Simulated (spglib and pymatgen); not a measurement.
Space group P6₃/mmc (No. 194); a = b = 5.297 Å, c = 8.972 Å, α = β = 90.00°, γ = 120.00°

| atom | site | symmetry | x | y | z |
|---|---|---|---|---|---|
| Gd | 4f | 3m. | 0.3333 | 0.6667 | 0.0660 |
| Os | 2a | -3m. | 0.0000 | 0.0000 | 0.0000 |
| Os | 6h | mm2 | 0.3411 | 0.1705 | 0.2500 |

### Question
Do the factor-group analysis of the Γ-point phonons.

### Answer
Point group 6/mmm, 12 atoms in the primitive cell, 36 modes. Γ = 2A1g + A2g + 2B1g + 2E1g + 3E2g + 3A2u + B1u + 3B2u + 4E1u + 3E2u. Acoustic: A2u + E1u. IR active: 2A2u + 3E1u. Raman active: 2A1g + 2E1g + 3E2g. Silent: A2g + 2B1g + B1u + 3B2u + 3E2u. (Labels as in phonopy's character tables, standard setting.)

The structure is the DFT-relaxed one (GGA, GGA+U or r2SCAN) of Materials Project entry mp-510184. Worked out with spglib and pymatgen to 0.01 Å.
